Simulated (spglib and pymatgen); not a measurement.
Space group Fd-3m, origin choice 1 (No. 227); a = 9.9091 Å, b = 9.9091 Å, c = 9.9091 Å, α = 90.00°, β = 90.00°, γ = 90.00°

| atom | site | symmetry | x | y | z |
|---|---|---|---|---|---|
| Tm | 16c | .-3m | 0.1250 | 0.1250 | 0.1250 |
| V | 16d | .-3m | 0.6250 | 0.6250 | 0.6250 |
| O | 8a | -43m | 0.0000 | 0.0000 | 0.0000 |
| O | 48f | 2.mm | 0.0000 | 0.0000 | 0.2923 |

Q: How many optical modes are there at Γ, of which symmetry, and which show in IR and Raman spectra?

A: Point group m-3m, 22 atoms in the primitive cell, 66 modes. Γ = A1g + Eg + 2T1g + 4T2g + 3A2u + 3Eu + 8T1u + 4T2u. Acoustic: T1u. IR active: 7T1u. Raman active: A1g + Eg + 4T2g. Silent: 2T1g + 3A2u + 3Eu + 4T2u. (Labels as in phonopy's character tables, standard setting.)

The structure is the DFT-relaxed one (GGA, GGA+U or r2SCAN) of Materials Project entry mp-19036. Worked out with spglib and pymatgen to 0.01 Å.
